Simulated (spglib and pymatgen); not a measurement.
Film: CsTbCdTe3, Cmcm (No. 63), a = 4.5604 Å, b = 17.3812 Å, c = 11.9173 Å, α = β = γ = 90.00°.

Substrate: Si, Fd-3m, origin choice 1 (No. 227), a = b = c = 5.4437 Å, α = β = γ = 90.00°; face (001).

How well do low-index faces of CsTbCdTe3 match Si (001)? Give a small common cell within about 3 % in length and 1 % in angle.

This is not unique; one that fits is lattice matching after Zur and McGill, cells up to 250 Å², about 3 % in length and 1 % in angle, strain as put on the film; geometry alone, chemistry at the interface ignored.

```
film face  film meshes  substrate meshes  area (Å²)  side 1 (Å)  side 2 (Å)  angle (°)  strain 1 (%)  strain 2 (%)
---------  -----------  ----------------  ---------  ----------  ----------  ---------  ------------  ------------
(100)             none                 –          –           –           –          –             –             –
(010)             none                 –          –           –           –          –             –             –
(001)                6                16      237.1       10.89       22.44       76.0          -1.6          +1.5
(110)             none                 –          –           –           –          –             –             –
```

Si: The structure is the DFT-relaxed one (GGA, GGA+U or r2SCAN) of Materials Project entry mp-149.

Coordinates from mp-12495 of the Materials Project (computed, not measured). By spglib and pymatgen, symprec 0.01 Å.
